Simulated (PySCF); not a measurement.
AlF, charge +1, doublet, geometry from GFN2-xTB (such geometries of metal compounds can be far from the true shape) (a state made from the parent by changing its charge; the spin is typed, not shown lowest). Base run: R2SCAN/def2-TZVP in PySCF.

Here is a job for PySCF.
```python
from pyscf import gto, scf, dft

mol = gto.M(
    atom='''
Al   -0.000000   -0.000000   -0.660215
F     0.000000    0.000000    0.953644
''',
    basis='def2-tzvp',
    charge=1,
    spin=1,
    verbose=4,
)

mf = dft.UKS(mol)
mf.xc = 'r2scan'
mf.kernel()
mf.analyze()
```

The base run was repeated with changes; each row names its change, and settings that it needs were set with it.

```
change                             ΔE vs base (mEh)  fitting functions
---------------------------------  ----------------  -----------------
base                                          0.000                  -
auxbasis = def2-universal-jfit               -0.021                100
auxbasis = even-tempered beta=1.6             0.000                571
auxbasis = def2-universal-jkfit              -0.027                205
auxbasis = def2-svp-ri                      -27.124                110
auxbasis = autoaux                           -0.002                441
auxbasis = even-tempered beta=3.0            -0.684                265
auxbasis = cc-pvdz-jkfit                     -0.009                182
auxbasis = cc-pvtz-ri                        -4.648                203
auxbasis = even-tempered beta=2.0            -0.003                396
```

A fitting set is made for a task (jfit for Coulomb, jkfit for Coulomb and exchange, ri for correlation) and for a family of orbital bases.

Open shells are given as the SCF converged; they aren't shown to be the lowest states, and a large step between rows can be another state.
